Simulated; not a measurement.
## The g tensor of KCrF6, calculated

Wanted: g and the hyperfine couplings of KCrF6.

Main program and level: unnamed code; DFT, PBE+U, plane-wave PAW, PAW set soft_2, collinear spin, scalar-relativistic.

## (1) The starting structure

The structure is trigonal, space group R-3 (No. 148). Conventional cell: a = 7.299 Å, b = 7.299 Å, c = 7.104 Å, α = 90.00°, β = 90.00°, γ = 120.00°. Nearest to Cr lie 6 F at 1.77 Å. Nearest to K lie 12 F at 2.79 to 2.91 Å. Nearest to F lie 1 Cr at 1.77 Å and 2 K at 2.79 to 2.91 Å. Farther neighbours and most contacts between anions are not listed.

The structure is a relaxed one from the Materials Project, so its cell can be off by a few per cent.

The primitive cell that is run holds one Cr ion, whose images are parallel to it.

## (2) The main run

One collinear run gives the spin density, also at the nuclei; a second pass then couples the two spin channels by spin-orbit coupling for several directions of the moment, which gives orbital moments and direction energies. U = 3.5 eV on Cr is meant to offset the tendency of semilocal functionals to spread the spin.

Contents of input.yaml:

```yaml
crystal:
  lattice:
    - [3.6495269857, 2.1070553876, 2.367993966]
    - [-3.6495269857, 2.1070553876, 2.367993966]
    - [0.0, -4.2141107752, 2.367993966]
  atoms:
    - { symbol: Cr, position: [0.5, 0.5, 0.5], spin: 1.0 }
    - { symbol: K, position: [0.0, 0.0, 0.0] }
    - { symbol: F, position: [0.21942308, 0.58297754, 0.26425064] }
    - { symbol: F, position: [0.41702246, 0.73574936, 0.78057692] }
    - { symbol: F, position: [0.73574936, 0.78057692, 0.41702246] }
    - { symbol: F, position: [0.78057692, 0.41702246, 0.73574936] }
    - { symbol: F, position: [0.26425064, 0.21942308, 0.58297754] }
    - { symbol: F, position: [0.58297754, 0.26425064, 0.21942308] }
magnetization:
  spin_polarized: true
kpoints:
  mp_grid: { grid: [4, 4, 4] }
scf:
  lower_state_search: "off"
  occupations: { method: fermi_dirac, width: 0.01 }
hamiltonian:
  xc: pbe
  hubbard: [{ species: Cr, l: d, u_eff: 3.5 }]
output:
  efg:
    contact_densities: true
    quadrupole_moments_barn: { Cr: -0.15, K: 0.0603 }
  forces: true
  eigenstates:
    nscf_kmesh: { grid: [4, 4, 4] }
    top_band: c57
    magnetocrystalline_anisotropy:
      directions:
# [... lines on directions and stored grids left out ...]
```

The run is started by

```sh
$ dft run input.yaml --threads 2 --pin off --max-ram 5120MiB --backend cpu --events-out ev --progress --plain --runs-dir out
```

Numbers of over 12 decimals in the logs are rounded to 6 here.

The log of the run:

```text
[...]
Engine: dft, aarch64-unknown-linux-gnu
Pseudopotentials: kind: paw
Pseudopotential: Cr, paw, valence charge 14, recommended cutoff 420 eV (normal), Cr.paw
Pseudopotential: K, paw, valence charge 9, recommended cutoff 420 eV (normal), K.paw
Pseudopotential: F, paw, valence charge 7, recommended cutoff 420 eV (normal), F.paw
Functional definition: PBE
  parameter kappa = 0.804
  parameter beta = 0.066725
  exchange = pbe_x(kappa = kappa, mu = beta*pi^2/3)
  correlation = pbe_c(beta = beta)
Crystal: 8 atoms, lattice volume = 109.256 Å³
Basis set: ecut = 420 eV, 2107 PW (Γ), exchange–correlation on 72×72×72 points (8 copies of the dense FFT grid, shifted against one another)
Bands: 41, of which v1, the nominal top of the filled ones, is band 33 counted from 1 (32 counted from 0)
Symmetry: 6 space group operations
Space group: R-3 (ITA 148), of the structure as read, at distance tolerance 4.8e-5 Å
Magnetic group: BNS 148.17 (UNI 1247), of the structure as read, at distance tolerance 4.8e-5 Å
k-points: 14 of 64
Non-local potential: Cr, projectors of the file, l = 0: 3, l = 1: 2, l = 2: 3, l = 3: 1
Non-local potential: K, projectors of the file, l = 0: 3, l = 1: 2, l = 2: 2
Non-local potential: F, projectors of the file, l = 0: 2, l = 1: 2, l = 2: 1
PAW form: soft (Blöchl's): semilocal exchange-correlation on the pseudo side does not see the compensation charge
PAW one-centre angular grid: Cr, 590 points (default); XC on 64 Gauss nodes
PAW one-centre angular grid: K, 110 points (default); XC on 64 Gauss nodes
PAW one-centre angular grid: F, 110 points (default); XC on 64 Gauss nodes
Initial density: superposition of atomic densities (chi_scale 0.1, normalization cell, long waves kept (reshape's long-wave potential 0.01 eV rms))
Starting moments: Σ|m| = 1 μB on 1 of 8 sites
Initial wavefunctions: pseudopotential atomic-orbital guess
Functional: x = pbe(κ = 0.804, μ = 0.219515), c = pbe(β = 0.066725)
SCF iter   1: F=—  HF=-9767.765862 eV  |F-HF|=—  |Δ(HF+E_count)|=         —  Δρ=6.77e-2 (↑6.77e-2 ↓5.24e-2)  dr2=1.61e1  dr2_m=1.29e-1  M=1.000 μB ∫|m|=1.455 μB  β_m=1.00  ethr=3.10e-3  ⟨swp⟩=6.9  Hψ=4679  notcnv=0
preconditioner: auto → Kerker (q_TF=auto, 2.502 Å⁻¹)  [metal: Δε(μ)=0.011 eV  Ē_g=12.794 eV  σ=0.010 eV  W_gap=0.25  n_scr=24 (ndim 8)  ℏωp=26.3 eV  f_vac=0.049  D(μ)=6.34/eV (n_scr^D=74)]
spin=Collinear: Kerker preconditioning applied to the charge; magnetization (m = ρ↑ − ρ↓) channel mixes plain (no charge-response kernel on spin).
SCF iter   2: F=—  HF=-9766.162925 eV  |F-HF|=—  |Δ(HF+E_count)|=    1.60e0  Δρ=3.52e-2 (↑3.52e-2 ↓2.80e-2)  dr2=4.96e0  dr2_m=8.63e-2  M=1.000 μB ∫|m|=1.413 μB  β_m=0.30  ethr=3.10e-3  ⟨swp⟩=3.0  Hψ=2589  notcnv=0  defer=74
preconditioner: auto → Resta (q_TF=auto, 2.502 Å⁻¹)  ε∞=4.6  [insulator: Δε(μ)=0.067 eV  Ē_g=13.964 eV  σ=0.010 eV  W_gap=0.92  n_scr=24 (ndim 8)  ℏωp=26.3 eV  f_vac=0.052  D(μ)=0.52/eV (n_scr^D=0)  ε∞_Penn≈4.6]
spin=Collinear: Resta preconditioning applied to the charge; magnetization (m = ρ↑ − ρ↓) channel mixes plain (no charge-response kernel on spin).
SCF iter   3: F=—  HF=-9765.882154 eV  |F-HF|=—  |Δ(HF+E_count)|=   2.81e-1  Δρ=2.14e-2 (↑2.14e-2 ↓1.68e-2)  dr2=2.04e0  dr2_m=4.47e-2  M=1.000 μB ∫|m|=1.457 μB  β_m=1.00  ethr=3.10e-3  ⟨swp⟩=2.9  Hψ=1664  notcnv=0  defer=71
SCF iter   4: F=—  HF=-9765.474400 eV  |F-HF|=—  |Δ(HF+E_count)|=   4.08e-1  Δρ=1.94e-2 (↑1.94e-2 ↓1.47e-2)  dr2=1.29e0  dr2_m=6.95e-3  M=1.000 μB ∫|m|=1.545 μB  β_m=1.00  ethr=3.10e-3  ⟨swp⟩=2.4  Hψ=2418  notcnv=0  defer=98
SCF iter   5: F=—  HF=-9765.546080 eV  |F-HF|=—  |Δ(HF+E_count)|=   7.17e-2  Δρ=2.22e-2 (↑2.22e-2 ↓1.60e-2)  dr2=1.70e0  dr2_m=1.34e-2  M=1.000 μB ∫|m|=1.380 μB  β_m=0.30  ethr=1.99e-3  ⟨swp⟩=3.0  Hψ=2197  notcnv=0  defer=98
SCF iter   6: F=—  HF=-9765.389549 eV  |F-HF|=—  |Δ(HF+E_count)|=   1.57e-1  Δρ=5.35e-3 (↑5.35e-3 ↓3.16e-3)  dr2=8.83e-2  dr2_m=2.46e-3  M=1.000 μB ∫|m|=1.409 μB  β_m=1.00  ethr=1.99e-3  ⟨swp⟩=2.0  Hψ=1514  notcnv=0  defer=110
SCF iter   7: F=—  HF=-9765.407997 eV  |F-HF|=—  |Δ(HF+E_count)|=   1.84e-2  Δρ=3.01e-3 (↑3.01e-3 ↓2.77e-3)  dr2=3.11e-2  dr2_m=7.61e-5  M=1.000 μB ∫|m|=1.408 μB  β_m=1.00  ethr=1.36e-4  ⟨swp⟩=3.0  Hψ=2118  notcnv=0  defer=111
SCF iter   8: F=—  HF=-9765.417551 eV  |F-HF|=—  |Δ(HF+E_count)|=   9.55e-3  Δρ=7.24e-4 (↑7.00e-4 ↓7.24e-4)  dr2=7.45e-4  dr2_m=1.16e-4  M=1.000 μB ∫|m|=1.388 μB  β_m=0.30  ethr=4.78e-5  ⟨swp⟩=2.9  Hψ=2074  notcnv=0  defer=111
SCF iter   9: F=—  HF=-9765.424379 eV  |F-HF|=—  |Δ(HF+E_count)|=   6.83e-3  Δρ=5.45e-4 (↑4.35e-4 ↓5.45e-4)  dr2=1.02e-4  dr2_m=1.96e-4  M=1.000 μB ∫|m|=1.378 μB  β_m=0.30  ethr=1.15e-6  ⟨swp⟩=2.0  Hψ=2074  notcnv=0  defer=111
SCF iter  10: F=—  HF=-9765.427658 eV  |F-HF|=—  |Δ(HF+E_count)|=   3.28e-3  Δρ=7.13e-4 (↑7.13e-4 ↓3.37e-4)  dr2=2.48e-4  dr2_m=2.64e-4  M=1.000 μB ∫|m|=1.368 μB  β_m=0.30  ethr=1.56e-7  ⟨swp⟩=2.0  Hψ=1950  notcnv=0  defer=111
[...]
SCF iter  16: F=—  HF=-9765.431825 eV  |F-HF|=—  |Δ(HF+E_count)|=   1.85e-4  Δρ=7.68e-4 (↑7.68e-4 ↓1.02e-4)  dr2=7.21e-4  dr2_m=1.65e-4  M=1.000 μB ∫|m|=1.333 μB  β_m=0.30  ethr=1.72e-8  ⟨swp⟩=2.0  Hψ=1727  notcnv=0  defer=111
SCF iter  17: F=—  HF=-9765.431961 eV  |F-HF|=—  |Δ(HF+E_count)|=   1.36e-4  Δρ=8.20e-4 (↑8.20e-4 ↓1.23e-4)  dr2=1.10e-3  dr2_m=1.40e-4  M=1.000 μB ∫|m|=1.329 μB  β_m=0.30  ethr=1.72e-8  ⟨swp⟩=1.5  Hψ=1261  notcnv=0  defer=111
SCF iter  18: F=—  HF=-9765.431977 eV  |F-HF|=—  |Δ(HF+E_count)|=   1.59e-5  Δρ=6.96e-4 (↑6.96e-4 ↓8.39e-5)  dr2=7.28e-4  dr2_m=1.09e-4  M=1.000 μB ∫|m|=1.326 μB  β_m=0.30  ethr=1.72e-8  ⟨swp⟩=2.3  Hψ=1843  notcnv=0  defer=111
Mixer restart at iter 18: flushing history
spin-set hold released at iteration 18 (site moments' squared step at or under half its running peak, from the soft ceiling on): the magnetisation degrees of freedom join the quasi-Newton model from the next iteration; the mixer history was flushed
SCF iter  19: F=—  HF=-9765.431948 eV  |F-HF|=—  |Δ(HF+E_count)|=   2.95e-5  Δρ=4.23e-4 (↑1.30e-4 ↓4.23e-4)  dr2=1.11e-4  dr2_m=6.23e-5  M=1.000 μB ∫|m|=1.325 μB  β_m=0.29  ethr=1.72e-8  ⟨swp⟩=3.0  Hψ=2129  notcnv=0  defer=111
SCF iter  20: F=—  HF=-9765.431955 eV  |F-HF|=—  |Δ(HF+E_count)|=   7.24e-6  Δρ=2.79e-4 (↑2.79e-4 ↓2.21e-4)  dr2=1.21e-5  dr2_m=5.97e-5  M=1.000 μB ∫|m|=1.322 μB  β_m=0.15  ethr=1.72e-8  ⟨swp⟩=2.0  Hψ=2085  notcnv=0  defer=111
SCF iter  21: F=—  HF=-9765.431979 eV  |F-HF|=—  |Δ(HF+E_count)|=   2.45e-5  Δρ=2.13e-4 (↑2.05e-4 ↓2.13e-4)  dr2=3.06e-6  dr2_m=4.18e-5  M=1.000 μB ∫|m|=1.320 μB  β_m=0.29  ethr=1.72e-8  ⟨swp⟩=1.4  Hψ=1048  notcnv=0  defer=111
SCF iter  22: F=—  HF=-9765.432025 eV  |F-HF|=—  |Δ(HF+E_count)|=   4.55e-5  Δρ=1.07e-4 (↑1.07e-4 ↓1.05e-4)  dr2=4.71e-7  dr2_m=1.10e-5  M=1.000 μB ∫|m|=1.313 μB  β_m=0.46  ethr=4.71e-9  ⟨swp⟩=2.1  Hψ=1942  notcnv=0  defer=111
SCF iter  23: F=—  HF=-9765.432039 eV  |F-HF|=—  |Δ(HF+E_count)|=   1.47e-5  Δρ=1.34e-5 (↑1.34e-5 ↓5.92e-6)  dr2=1.12e-7  dr2_m=7.99e-8  M=1.000 μB ∫|m|=1.307 μB  β_m=0.73  ethr=7.24e-10  ⟨swp⟩=3.0  Hψ=2078  notcnv=0  defer=111
SCF iter  24: F=-9765.432040 eV  HF=-9765.432040 eV  |F-HF|=3.26e-8  |Δ(HF+E_count)|=   1.01e-7  Δρ=4.12e-6 (↑4.12e-6 ↓2.90e-6)  dr2=4.43e-8  dr2_m=2.37e-9  M=1.000 μB ∫|m|=1.306 μB  ethr=1.54e-10  ⟨swp⟩=14.9  Hψ=7326  notcnv=0
SCF 1 converged in 24 iterations: F = -9765.432040 eV  dr2 = 4.43e-8
  greatest PAW one-centre occupation: 1.000 electrons in one spin orbital (limit 2), on the Cr atom at site 0 (counted from 0), in its partial waves of l = 0
NSCF: frozen V_eff on 14 k-points
Magnetocrystalline anisotropy: 0 of 14 k-points coupled
Magnetocrystalline anisotropy: 14 of 14 k-points coupled
WARN: output.eigenstates.magnetocrystalline_anisotropy: its error can be most of it. The directions' energies differ by 3.01e-4 eV, and taking the induced magnetisation to first order in the spin–orbit coupling leaves an estimated error of 3.21e-3 eV. Compare self-consistent runs with magnetization.spin_orbit
SCF converged after 24 iterations
Magnetization: 1.0000 μB (33.0000 up, 32.0000 down)
Absolute magnetization: 1.3167 μB (∫|ρ↑−ρ↓|, with the PAW one-centre terms)
Spin contamination: 0.0239 ħ² per cell (⟨S²⟩ above its minimum at these occupations)
Per-site moments (μB) at R_I (Å): [(0.886676, 0.731707), (0.000657995, 1.149141), (-0.013100, 0.731707), (-0.013100, 0.731707), (-0.013100, 0.731707), (-0.013100, 0.731707), (-0.013100, 0.731707), (-0.013100, 0.731707)]
Free energy (F): -9765.432040 eV
Harris-Foulkes:  -9765.432040 eV  (|F-HF|=3.26e-8)
Internal energy: -9765.432040 eV  (E = F + TS)
E sigma→0 (E₀):  -9765.432040 eV
Fermi energy:    2.186857 eV
[...]
--- Forces (eV/Å), atoms counted from 1 ---
  atom   1  Cr     0.00000000     0.00000000    -0.00000000
  atom   2  K      0.00000000     0.00000000    -0.00000000
  atom   3  F     -0.20825841     0.08089636    -0.16151765
  atom   4  F     -0.17418751    -0.13990889     0.16151765
  atom   5  F     -0.03407090     0.22080526     0.16151765
  atom   6  F      0.20825841    -0.08089636     0.16151765
  atom   7  F      0.03407090    -0.22080526    -0.16151765
  atom   8  F      0.17418751     0.13990889    -0.16151765
  max |Σ_I F_I| component: 2.78e-17 eV/Å
--- PAW observables at the nuclei: V_zz in 10²¹ V/m², potentials from the cell's mean, atoms counted from 1 ---
  atom   1  Cr V_zz =   -11.821469   η = 0.0000   by run symmetry: allowed   C_q = +42.8763 MHz
            electrostatic potential = -2847.964702 V   contact ρ = 76341.487237 e/Å³   contact ρ_s (e/Å³): all electrons -0.922177, valence +1.294910
  atom   2  K  V_zz =    +0.872248   η = 0.0000   by run symmetry: allowed   C_q = +1.2718 MHz
            electrostatic potential = -2064.379156 V   contact ρ = 34766.106545 e/Å³   contact ρ_s (e/Å³): all electrons +0.033759, valence +0.033710
[...]
atom   5  F  V_zz =    +9.632902   η = 0.4504   by run symmetry: allowed
            electrostatic potential = -734.570077 V   contact ρ = 3129.003263 e/Å³   contact ρ_s (e/Å³): all electrons +0.008583, valence -0.011414
  atom   6  F  V_zz =    +9.632902   η = 0.4504   by run symmetry: allowed
            electrostatic potential = -734.570077 V   contact ρ = 3129.003263 e/Å³   contact ρ_s (e/Å³): all electrons +0.008583, valence -0.011414
  atom   7  F  V_zz =    +9.632902   η = 0.4504   by run symmetry: allowed
            electrostatic potential = -734.570077 V   contact ρ = 3129.003263 e/Å³   contact ρ_s (e/Å³): all electrons +0.008583, valence -0.011414
  atom   8  F  V_zz =    +9.632902   η = 0.4504   by run symmetry: allowed
            electrostatic potential = -734.570077 V   contact ρ = 3129.003263 e/Å³   contact ρ_s (e/Å³): all electrons +0.008583, valence -0.011414
--- Band table (eV; the first three rows and the last of 28) ---
[...]
Occupation matrices written to <dir>
```

The job ended after 1.9 min (2 threads of Arm Neoverse N1, shared host; peak memory 0.55 GiB).

The cell carries 1.00 μB, S = 1/2 on each ion. Cr (atom 1) has 6 F at 1.77 Å round it and 0.89 μB in its sphere.

Energies and orbital moments by direction:

```
direction  energy (meV)  orbital moment (μB)  on atom 1 (μB)
  [1 0 0]        0.0000              -0.1336         -0.1119
  [0 1 0]        0.0000              -0.1336         -0.1119
  [0 0 1]        0.3005              -0.0275         -0.0201
  [1 1 0]        0.0000              -0.1336         -0.1119
  [1 0 1]        0.1070              -0.0800         -0.0656
  [0 1 1]        0.1070              -0.0800         -0.0656
  [1 1 1]        0.0616              -0.0978         -0.0809
```

With g(n) = 2.0023 + L(n)/S, L and S summed over the cell's ions (S = 1/2), fitted to a symmetric tensor and averaged over the point group, the principal values are:

```csv
g,axis x,axis y,axis z
1.7351,0.00,1.00,0.00
1.7351,1.00,0.00,0.00
1.9473,0.00,0.00,1.00
```

For S = 1/2 there is no zero-field splitting, so the direction energies aren't used.

The run warns that its direction energies are in doubt. They aren't used for S = 1/2.

Contact couplings, A_iso = (4μ₀/3h) μB g_N μN ρ_s(0)/2S, with the ion's S:

| atom | nucleus | atoms with this value | A_iso (MHz) |
| --- | --- | --- | --- |
| 1 | ⁵³Cr | 1 | 34.6 |
| 3 | ¹⁹F | 6 | 5.3 |
| 2 | ³⁹K | 1 | 1.0 |

The ion's own value rests on core polarisation and comes out too small in this program at this level.

## (3) Cost against result

No level is known beforehand to be right for these quantities, so U and numerical settings are varied. Also left out: PBE and LDA, where the gap closes (under 0.06 eV), so that a single-ion reading fails.

Times are on 2 threads of Arm Neoverse N1, shared host.

```
                          run   mesh     time  moment (μB)      g₁      g₂      g₃  A_iso ⁵³Cr (MHz)  A_iso ¹⁹F (MHz)
              PBE+U Cr 3.5 eV  4×4×4  1.9 min         1.00  1.7351  1.7351  1.9473              34.6              5.3
                PBE+U Cr 5 eV  4×4×4  1.8 min         1.00  1.7252  1.7252  1.9566              36.7              1.2
PBE+U Cr 3.5 eV, coarser mesh  3×3×3     92 s         1.00  1.7335  1.7335  1.9469              34.5              5.3
```

## (4) A poor choice and what it does

One setting is now spoilt on purpose, to see whether the program objects and how far the results move.

input.yaml: that of step 2 with these lines changed.

```diff
@@ -23,3 +23,3 @@
   xc: pbe
-  hubbard: [{ species: Cr, l: d, u_eff: 3.5 }]
+  hubbard: [{ species: Cr, l: d, u_eff: 12 }]
 output:
```

The log of the run:

```text
[...]
Engine: dft, aarch64-unknown-linux-gnu
Pseudopotentials: kind: paw
Pseudopotential: Cr, paw, valence charge 14, recommended cutoff 420 eV (normal), Cr.paw
Pseudopotential: K, paw, valence charge 9, recommended cutoff 420 eV (normal), K.paw
Pseudopotential: F, paw, valence charge 7, recommended cutoff 420 eV (normal), F.paw
Functional definition: PBE
  parameter kappa = 0.804
  parameter beta = 0.066725
  exchange = pbe_x(kappa = kappa, mu = beta*pi^2/3)
  correlation = pbe_c(beta = beta)
Crystal: 8 atoms, lattice volume = 109.256 Å³
Basis set: ecut = 420 eV, 2107 PW (Γ), exchange–correlation on 72×72×72 points (8 copies of the dense FFT grid, shifted against one another)
Bands: 41, of which v1, the nominal top of the filled ones, is band 33 counted from 1 (32 counted from 0)
Symmetry: 6 space group operations
Space group: R-3 (ITA 148), of the structure as read, at distance tolerance 4.8e-5 Å
[...]
atom   1  Cr V_zz =    -4.471300   η = 0.0000   by run symmetry: allowed   C_q = +16.2173 MHz
            electrostatic potential = -2848.958242 V   contact ρ = 76338.347804 e/Å³   contact ρ_s (e/Å³): all electrons -2.002756, valence +2.750962
[...]
atom   7  F  V_zz =    -9.511229   η = 0.1568   by run symmetry: allowed
            electrostatic potential = -734.675706 V   contact ρ = 3129.021895 e/Å³   contact ρ_s (e/Å³): all electrons -0.162842, valence -0.558295
  atom   8  F  V_zz =    -9.511229   η = 0.1568   by run symmetry: allowed
            electrostatic potential = -734.675706 V   contact ρ = 3129.021895 e/Å³   contact ρ_s (e/Å³): all electrons -0.162842, valence -0.558295
--- Band table (eV; the first three rows and the last of 28) ---
[...]
Occupation matrices written to <dir>
Error: eigenstates: no magnetocrystalline anisotropy is made: a magnetisation across the run's, or on a Hubbard shell a current within its spins, of those that the spin–orbit coupling raises, lowers the energy: the state is no minimum against it. The table stands
[key lines of the parts left out:]
SCF converged after 29 iterations
Magnetization: 1.0000 μB (33.0000 up, 32.0000 down)
Free energy (F): -9757.672987 eV
Fermi energy:    1.094794 eV
```

Elapsed: 1.9 min, on 2 threads; peak memory 0.51 GiB.

The run ended with the error above. The fault: U far beyond the range for this shell. The fix: keep U in the range that such shells show, a few eV.

## (5) Results

| Property | Result |
| --- | --- |
| spin | S = 1/2 on Cr (as for Cr⁵⁺ d¹), 6 F at 1.77 Å |
| g | ⊥ 1.7351, ∥ 1.9473 |
| A_iso on Cr, atom 1 | 34.6 MHz (⁵³Cr) |
| A_iso on F, atom 3 | 5.3 MHz (¹⁹F), unsettled: 1.2 to 5.3 over the runs |
| A_iso on K, atom 2 | 1.0 MHz (³⁹K) |

In words: As a paramagnet of local spins, KCrF6 has S = 1/2 on each ion and g = ⊥ 1.7351, ∥ 1.9473 (PBE+U Cr 3.5 eV); the run puts the contact coupling on Cr at 35 MHz. The shift is negative: in a shell less than half full the orbital moment opposes the spin. The mean g shift is -0.196 at U = 3.5 eV and -0.200 at U = 5 eV. The run with coarser mesh moves g by 0.0016. Over the levels the principal g values move by up to 0.0099. Orbital moments are counted in the atomic spheres alone. The contact coupling of a d ion comes from core polarisation, which the runs underestimate, at times by more than half, by the functional and perhaps by the program's treatment of the core; the orbital part of the hyperfine coupling isn't included. This ion's orbital ground state is degenerate or nearly so in a regular site, where one determinant with spin-orbit coupling in second variation is unsure and g hangs on the level. The parallel pattern is a device, not a claim about the crystal's order. In it the couplings also hold the fields sent by neighbouring ions, which cancel in part in other patterns, so they aren't those of a dilute ion.

[Logs are printed without paths, hosts, clocks, repeated set-up lines and the standing remarks that a program may print on its own settings, such as how far it seeks lower states.]

[Hosts, paths, dates, database ids (printed as entryN), source tags and the programs' standing remarks are cut or masked in the printed files.]

[A later check with an all-electron program, on Mn²⁺ in one crystal, gave about the same coupling, so for Mn the shortfall against experiment is probably not the program's treatment of the core; other ions were not checked so.]
